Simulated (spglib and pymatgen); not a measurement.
Space group P-3m1 (No. 164); a = b = 3.9834 Å, c = 6.6090 Å, α = β = 90.00°, γ = 120.00°

```json
[
 {"atom": "Li", "site": "1b", "symmetry": "-3m.", "x": "0.0000", "y": "0.0000", "z": "0.5000"},
 {"atom": "Yb", "site": "1a", "symmetry": "-3m.", "x": "0.0000", "y": "0.0000", "z": "0.0000"},
 {"atom": "Cu", "site": "2d", "symmetry": "3m.", "x": "0.3333", "y": "0.6667", "z": "0.3358"},
 {"atom": "P", "site": "2d", "symmetry": "3m.", "x": "0.6667", "y": "0.3333", "z": "0.2724"}
]
```

Task: Do the factor-group analysis of the Γ-point phonons.

Result: Point group -3m, 6 atoms in the primitive cell, 18 modes. Γ = 2A1g + 2Eg + 4A2u + 4Eu. Acoustic: A2u + Eu. IR active: 3A2u + 3Eu. Raman active: 2A1g + 2Eg. Silent: none. (Labels as in phonopy's character tables, standard setting.)

Task: State what symmetry allows for the dielectric, piezoelectric and elastic tensors.

Result: 
```
Property                                                                                              Result
------------------------  ----------------------------------------------------------------------------------
Point group                                                                                              -3m
Centre of inversion                                                                                      yes
Chiral (Sohncke) group                                                                                    no
Spontaneous polarisation                                                                           forbidden
Dielectric tensor                                                      2 independent; non-zero ε11, ε22, ε33
Piezoelectric tensor                                                                                all zero
Elastic tensor            6 independent; non-zero C11, C12, C13, C14, C22, C23, C24, C33, C44, C55, C56, C66
```

(Cartesian frame: a along x, b in the xy plane; Voigt indices.)

The structure is the DFT-relaxed one (GGA, GGA+U or r2SCAN) of Materials Project entry mp-1024988. (spglib and pymatgen; tolerance 0.01 Å.)
